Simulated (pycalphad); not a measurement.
An equivalent pycalphad script:

```python
from pycalphad import Database, equilibrium, calculate, variables as v
import numpy as np
db = Database('COST507.tdb')
comps = ['TA', 'TI', 'VA']
phases = ['BCC_A2', 'HCP_A3', 'LIQUID']
eq = equilibrium(db, comps, phases, {v.X('TI'): 0.209, v.T: np.arange(3500, 499, -75), v.P: 101325, v.N: 1}, output=['HM', 'SM'])
```

All values are pycalphad results on the COST 507 light-alloy database (1999) (1 atm), not direct measurements. The data set is of 1999 and partly superseded. Phase fractions are per mole of atoms. Diffusion is slow at the low end, where real alloys seldom reach equilibrium.

Results at three of the temperatures:

```
T = 2525.00 K, P = 101325 Pa, N = 1 mol of atoms
G = -196645 J/mol, H = 70047 J/mol, S = 105.62 J/(mol K)  (SER reference)
chemical potentials (J/mol): Ta -195199, Ti -202118
phase             fraction      x(Ta)      x(Ti)
BCC_A2              1.0000     0.7910     0.2090
```

```
T = 2450.00 K, P = 101325 Pa, N = 1 mol of atoms
G = -188764 J/mol, H = 67336 J/mol, S = 104.53 J/(mol K)  (SER reference)
chemical potentials (J/mol): Ta -187495, Ti -193569
phase             fraction      x(Ta)      x(Ti)
BCC_A2              1.0000     0.7910     0.2090
```

```
T = 2375.00 K, P = 101325 Pa, N = 1 mol of atoms
G = -180966 J/mol, H = 64668 J/mol, S = 103.42 J/(mol K)  (SER reference)
chemical potentials (J/mol): Ta -179868, Ti -185120
phase             fraction      x(Ta)      x(Ti)
BCC_A2              1.0000     0.7910     0.2090
```

Changes of the phase set, refined by bisection:

| T (K) | phases above | phases below |
|---|---|---|
| 2956.2 | liquid | bcc + liquid |
| 2728.5 | bcc + liquid | bcc |
| 719.0 | bcc | bcc + hcp |

BCC_A2 is bcc.
